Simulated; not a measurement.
DFT, PBE, plane waves, the program's default PAW files: diamond-structure Si, atoms displaced (Si216), 216 atoms. Basis and mesh were picked for this test and aren't claimed converged.

```
Item                                                        Value
-----------------------------  ----------------------------------
cell                           16.29, 16.29, 16.29 Å; 90, 90, 90°
distance to the nearest atom                       2.23 to 2.36 Å
task                                                 single point
k mesh                                                      1×1×1
hamiltonian.xc                                                pbe
kind of files                                                 paw
scf.occupations.method                                      fixed
output.forces                                                true
memory maximum (--max-ram)                                 200GiB
accuracy                                         medium (default)
basis.precision                                    auto (default)
basis.xc_grid                                         2 (default)
scf.mixing.algorithm                               auto (default)
scf.mixing.preconditioner                          auto (default)
scf.convergence.dr2_threshold                     1e-06 (default)
scf.lower_state_search                            light (default)
k-points after symmetry                                         1
bands at the start                                            648
electrons                                                     864
plane waves at Γ                                            84727
cutoff (eV)                                                   420
FFT grid                                              120×120×120
symmetry operations                                             1
```

It runs on a single node (Arm Neoverse V2, 96 cores on 1 socket, no SMT, 1 L3 cache group).

Wall times, medians of two to five repeats, each run alone on the node (launch to exit). Unless noted, each process is bound to its own block of adjacent cores. The times hold for this build (release build for Arm (Neoverse V2), one process with threads). Scratch files lie in a memory file system.

All on 64 threads. Base settings, kept where nothing else is said: scf.eigensolver.kind = auto (default), scf.eigensolver.cushion = auto (default), scf.eigensolver.mixed_precision = false (default) (scf.eigensolver.max_subspace_factor not set). The candidates, on 64 cores each, agree within 1.0 meV/atom in energy, 10 meV/Å in forces (largest component):
A. scf.eigensolver.kind = davidson, scf.eigensolver.max_subspace_factor = 6
B. scf.eigensolver.kind = davidson, scf.eigensolver.max_subspace_factor = 2
C. scf.eigensolver.kind = davidson, scf.eigensolver.mixed_precision = true
D. the base settings
E. scf.eigensolver.mixed_precision = true
F. scf.eigensolver.kind = davidson, scf.eigensolver.cushion = false

Task: Pick the fastest of these ways to run it.

Result: D (the base settings), 5.4 s. At the other end C takes 6.5× as long.

```
candidate  wall time            repeats  applications of H to a band
---------  ---------  -----------------  ---------------------------
D              5.4 s  3 runs within 1 %                         7681
A               20 s  2 runs within 1 %                        14843
F               21 s  2 runs within 1 %                        17570
B               24 s  2 runs within 1 %                        19233
E               35 s  2 runs within 1 %                        17333
C               35 s  2 runs within 1 %                        17333
```

From the slowest to the fastest: The largest move is in band solves (diag): 33 s to 3.7 s. The band solves carry the change: the iterations make 15650 against 7561 applications of H to a band, at 2.1 against 0.49 ms of diag time each. As resolved by the program: band solver davidson against band_cg.

Keys are those of the program.
